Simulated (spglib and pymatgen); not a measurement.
**BaAsPd in P-6m2**

Space group P-6m2 (No. 187); a = b = 4.369 Å, c = 4.794 Å, α = β = 90.00°, γ = 120.00°

```csv
atom,site,symmetry,x,y,z
Ba,1a,-6m2,0.0000,0.0000,0.0000
As,1f,-6m2,0.6667,0.3333,0.5000
Pd,1d,-6m2,0.3333,0.6667,0.5000
```

In a 2×2×2 supercell of the conventional cell, repeated periodically, the As atom at (0.6667, 0.3333, 0.5000) of the first cell is removed; no atom relaxes.

### Question
Give the symmetry of the changed crystal and its independent sites.

### Answer
Hexagonal, point group -6m2 (order 12, from 12), Pearson symbol hP23. Geometry alone; nothing is said of energy. Sites in one of the equivalent settings:

Space group P-6m2 (No. 187); a = b = 8.7382 Å, c = 9.5871 Å, α = β = 90.00°, γ = 120.00°

| atom | site | symmetry | x | y | z |
|---|---|---|---|---|---|
| Ba | 6n | .m. | 0.1667 | 0.3333 | 0.2500 |
| Ba | 2i | 3m. | 0.6667 | 0.3333 | 0.2500 |
| As | 1b | -6m2 | 0.0000 | 0.0000 | 0.5000 |
| As | 3j | mm2 | 0.0000 | 0.5000 | 0.0000 |
| As | 3k | mm2 | 0.5000 | 0.5000 | 0.5000 |
| Pd | 3j | mm2 | 0.3333 | 0.1667 | 0.0000 |
| Pd | 3k | mm2 | 0.3333 | 0.1667 | 0.5000 |
| Pd | 1c | -6m2 | 0.3333 | 0.6667 | 0.0000 |
| Pd | 1d | -6m2 | 0.3333 | 0.6667 | 0.5000 |

Coordinates from mp-9744 of the Materials Project (computed, not measured). (spglib and pymatgen; tolerance 0.01 Å.)
